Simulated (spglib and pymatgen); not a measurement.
Dy₁₂(ReC₃)₅: hexagonal, a = 10.7366 Å, b = 10.7366 Å, c = 5.1042 Å, α = 90.00°, β = 90.00°, γ = 120.00°.

Q: Give the spacings of the planes (021) and (1 -1 3) and the angle between them.

A: d(021) = 3.437 Å, d(1 -1 3) = 1.674 Å, angle between normals 53.4°; both lie in the zone [7 1 -2].

Q: Give the spacings of the planes (-2 1 1) and (-1 0 1) and the angle between them.

A: d(-2 1 1) = 3.699 Å, d(-1 0 1) = 4.474 Å, angle between normals 22.7°; both lie in the zone [111].

Q: Compute d for (3 0 -2) and (-2 1 2) and their interplanar angle.

A: d(3 0 -2) = 1.970 Å, d(-2 1 2) = 2.305 Å, angle between normals 159.0°; both lie in the zone [2 -2 3].

Structure: Materials Project mp-1196965, relaxed with DFT. Worked out with spglib and pymatgen to 0.01 Å.
